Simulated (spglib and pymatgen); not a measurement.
```cif
data_Er4Pt4
_chemical_formula_sum 'Er4 Pt4'
_space_group_name_H-M_alt 'Pnma'
_space_group_IT_number 62
_space_group_name_Hall '-P 2ac 2n'
_cell_length_a 6.89394
_cell_length_b 4.48869
_cell_length_c 5.48298
_cell_angle_alpha 90.000
_cell_angle_beta 90.000
_cell_angle_gamma 90.000
loop_
_space_group_symop_operation_xyz
  'x, y, z'
  '-x, -y, -z'
  '-x+1/2, -y, z+1/2'
  'x+1/2, y, -z+1/2'
  'x+1/2, -y+1/2, -z+1/2'
  '-x+1/2, y+1/2, z+1/2'
  '-x, y+1/2, -z'
  'x, -y+1/2, z'
loop_
_atom_site_label
_atom_site_type_symbol
_atom_site_symmetry_multiplicity
_atom_site_Wyckoff_symbol
_atom_site_fract_x
_atom_site_fract_y
_atom_site_fract_z
_atom_site_occupancy
Er1 Er 4 c 0.18215 0.25000 0.64116 1
Pt1 Pt 4 c 0.04351 0.25000 0.15613 1
```

**Question.** Which lines does a powder of this crystal give with Cu Kα1 radiation (λ = 1.54056 Å)?

**Answer.** Simulated powder pattern, Cu Kα1, λ = 1.54056 Å (kinematic, ideal powder, no thermal factors, no anomalous dispersion; the 30 strongest lines at most, above 1 %, up to 2θ = 90°):

| 2θ (°) | I/Imax (%) | hkl |
|---|---|---|
| 20.68 | 15 | (101) |
| 28.76 | 17 | (111) |
| 32.64 | 7.9 | (002) |
| 32.73 | 70 | (210) |
| 35.20 | 44 | (102) |
| 36.70 | 100 | (211) |
| 40.15 | 51 | (020) |
| 40.69 | 88 | (112) |
| 42.62 | 20 | (301) |
| 47.40 | 12 | (311) |
| 51.70 | 5.7 | (103) |
| 54.44 | 26 | (122) |
| 55.87 | 22 | (401) |
| 59.99 | 15 | (321) |
| 65.16 | 14 | (303) |
| 67.41 | 5.3 | (123) |
| 68.28 | 8.6 | (230) |
| 68.38 | 7.1 | (004) |
| 68.83 | 11 | (313) |
| 70.70 | 15 | (231) |
| 71.01 | 22 | (421) |
| 73.32 | 16 | (132) |
| 73.47 | 7.0 | (114) |
| 73.89 | 7.1 | (511) |
| 77.90 | 8.2 | (214) |
| 79.37 | 16 | (323) |
| 80.85 | 6.5 | (512) |
| 82.37 | 8.7 | (024) |
| 86.69 | 6.0 | (040) |
| 87.58 | 7.4 | (610) |

Structure: Materials Project mp-1025444, relaxed with DFT. Analysis: spglib and pymatgen, 0.01 Å.
